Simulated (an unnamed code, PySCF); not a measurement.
Gas-phase reaction (SMILES): CCC=O + 2 C (CH4) -> C=O (CH2O) [formaldehyde] + 2 CC (C2H6) [ethane]; bond separation energy.

Geometries: B3LYP-D3(BJ)/def2-TZVP minima from the unnamed code, one conformer each, not searched for the lowest. Cores are frozen in the correlated levels unless marked. Spin-orbit coupling is left out. No relativistic terms. CBS(X,Y): correlation extrapolated as X^-3; Hartree-Fock from the larger set. The bracket is a focal-point correction in the basis named. Thermal terms are rigid-rotor harmonic-oscillator values from B3LYP-D3(BJ) frequencies (PySCF) at 298.15 K and 1 atm. 1 Eh = 627.5095 kcal/mol.

```json
[
 {"species": "CCC=O", "E, RI-MP2/CBS(cc-pVTZ,cc-pVQZ)+[CCSD(T)-MP2]/cc-pVTZ (unnamed code) (Eh)": "-192.92636", "E, PBE/def2-TZVPD (unnamed code) (Eh)": "-192.97767", "H - E (Eh)": "0.09000", "G - E (Eh)": "0.05683"},
 {"species": "C (CH4)", "E, RI-MP2/CBS(cc-pVTZ,cc-pVQZ)+[CCSD(T)-MP2]/cc-pVTZ (unnamed code) (Eh)": "-40.46125", "E, PBE/def2-TZVPD (unnamed code) (Eh)": "-40.46301", "H - E (Eh)": "0.04840", "G - E (Eh)": "0.02728"},
 {"species": "C=O (CH2O)", "E, RI-MP2/CBS(cc-pVTZ,cc-pVQZ)+[CCSD(T)-MP2]/cc-pVTZ (unnamed code) (Eh)": "-114.39194", "E, PBE/def2-TZVPD (unnamed code) (Eh)": "-114.42020", "H - E (Eh)": "0.03033", "G - E (Eh)": "0.00552"},
 {"species": "CC (C2H6)", "E, RI-MP2/CBS(cc-pVTZ,cc-pVQZ)+[CCSD(T)-MP2]/cc-pVTZ (unnamed code) (Eh)": "-79.71807", "E, PBE/def2-TZVPD (unnamed code) (Eh)": "-79.73096", "H - E (Eh)": "0.07887", "G - E (Eh)": "0.05302"}
]
```

### Question
Work out ΔE and ΔH, ΔG, ΔS and the equilibrium constant at 298.15 K at the first level, then ΔH at the second.

### Answer

1. ΔE = [(-114.39194) + 2×(-79.71807)] - [(-192.92636) + 2×(-40.46125)] = 0.02078 Eh = 13.0 kcal/mol at RI-MP2/CBS(cc-pVTZ,cc-pVQZ)+[CCSD(T)-MP2]/cc-pVTZ.
2. The terms H - E add up to 0.00127 Eh, so ΔH = (0.02078 + (0.00127))×627.5095 = 13.8 kcal/mol.
3. The terms G - E add up to 0.00017 Eh, so ΔG = 13.1 kcal/mol, and ΔS = (0.00127 - (0.00017))×627509.5/298.15 = 2.3 cal/(mol K).
4. log10 K = -ΔG/(RT ln 10) = -9.6, with RT ln 10 = 1.3642 kcal/mol.
5. At PBE/def2-TZVPD the same steps give ΔE = 13.5 and ΔH = 14.3 kcal/mol, a shift of +0.5 from the first level.
6. Tabulated enthalpies of formation (CCC=O -44.4 kcal/mol, CRC Handbook; C (CH4) -17.8 kcal/mol, ATcT 1.112; C=O (CH2O) -26.1 kcal/mol, ATcT 1.112; CC (C2H6) -20.0 kcal/mol, ATcT 1.112) give ΔH = 13.9, so the errors are -0.1 and +0.4 kcal/mol; the tables hold anharmonic motion, scalar relativity, and any other conformers, which both levels lack, and core correlation, which the frozen-core level lacks. G2/97 and CRC values are older and not checked against later work.
